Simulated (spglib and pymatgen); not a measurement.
Space group I4/mmm (No. 139); a = 3.8792 Å, b = 3.8792 Å, c = 13.5275 Å, α = 90.00°, β = 90.00°, γ = 90.00°

```csv
atom,site,symmetry,x,y,z
Tb,4e,4mm,0.0000,0.0000,0.3321
Bi,2a,4/mmm,0.0000,0.0000,0.0000
O,4d,-4m2,0.0000,0.5000,0.2500
```

Problem. Which lines does a powder of this crystal give with Co Kα radiation (λ = 1.79026 Å)?

Solution. Simulated powder pattern, Co Kα, λ = 1.79026 Å (kinematic, ideal powder, no thermal factors, no anomalous dispersion; the 30 strongest lines at most, above 1 %, up to 2θ = 90°):

```
2θ (°)  d (Å)  I/Imax (%)    hkl
------  -----  ----------  -----
27.78   3.729         1.6  (101)
30.70   3.382         1.1  (004)
35.44   2.941         100  (103)
38.09   2.743          36  (110)
41.24   2.542         1.4  (112)
46.78   2.255          10  (006)
54.97   1.940          17  (200)
61.85   1.742          24  (116)
67.13   1.619          34  (213)
75.00   1.470          11  (206)
79.39   1.402          11  (109)
81.49   1.371         5.6  (220)
```

Coordinates from mp-1068954 of the Materials Project (computed, not measured). (spglib and pymatgen; tolerance 0.01 Å.)
